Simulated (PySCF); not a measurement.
Gas-phase reaction: CF2 ⇌ F2 + C

Energies from PySCF, thermal terms from the rigid-rotor harmonic-oscillator model, ideal gas at 1 bar. 'Table' is the NASA 1993 thermochemical table (part measured, part estimated). After a fit of one offset per element over all species, the range-separated, M06-2X, PBE0/def2-QZVP and CCSD(T)/def2-TZVPP enthalpies, where run, lie to one side of the table for CF2 (-21 kJ/mol): a fault of the table's entry, another state or a shared error of the levels is possible; this was not checked at source. † marks an energy on the PBE0/def2-TZVP geometry and frequencies; other levels use their own. CCSD(T) freezes the core. 6-31G* has spherical d functions here. Open shells (unrestricted): C (multiplicity 3); the rest are closed-shell singlets. Spin-orbit splitting is ignored; it lowers the true energy and changes the entropy of C. B3LYP is the form with VWN-RPA correlation. CCSD(T) isn't extrapolated to the basis-set limit. The table's entry may be an old estimate for CF2 (not checked at source).

```tsv
level	ΔH°(298 K), kJ
table	898.7
B3LYP/def2-TZVP†	___
CCSD(T)/def2-TZVPP†	893.9
HF/6-31G*	788.5
HF/def2-TZVP†	___
M06-2X/def2-TZVP†	935.2
PBE/def2-TZVP†	___
```

Task: Complete the blanks.

Result: 
- B3LYP/def2-TZVP†, ΔH°(298 K), kJ: 906.3
- HF/def2-TZVP†, ΔH°(298 K), kJ: 800.2
- PBE/def2-TZVP†, ΔH°(298 K), kJ: 929.6
